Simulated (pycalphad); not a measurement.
CALPHAD calculation (pycalphad, COST 507 light-alloy database (1999)), 1 atm. The data set is of 1999 and partly superseded. Phase fractions are per mole of atoms.

Question: Give the equilibrium state of Al-3.85Sn-0.7Zn (at.%) at 900 K.

Answer: 
```
T = 900.00 K, P = 101325 Pa, N = 1 mol of atoms
G = -37556 J/mol, H = 24818 J/mol, S = 69.30 J/(mol K)  (SER reference)
chemical potentials (J/mol): Al -35895, Sn -71083, Zn -79597
phase             fraction      x(Al)      x(Sn)      x(Zn)
LIQUID              0.6593     0.9333     0.0577     0.0090
FCC_A1              0.3407     0.9955     0.0014     0.0031
```

Question: Give the equilibrium state of Al-3.85Sn-0.7Zn (at.%) at 440 K.

Answer: 
```
T = 440.00 K, P = 101325 Pa, N = 1 mol of atoms
G = -13682 J/mol, H = 3713 J/mol, S = 39.53 J/(mol K)  (SER reference)
chemical potentials (J/mol): Al -13212, Sn -23354, Zn -24558
phase             fraction      x(Al)      x(Sn)      x(Zn)
FCC_A1              0.9613     0.9928   7.28e-06     0.0072
BCT_A5              0.0387     0.0043     0.9946     0.0011
```

FCC_A1 is fcc; BCT_A5 is bct (Sn).
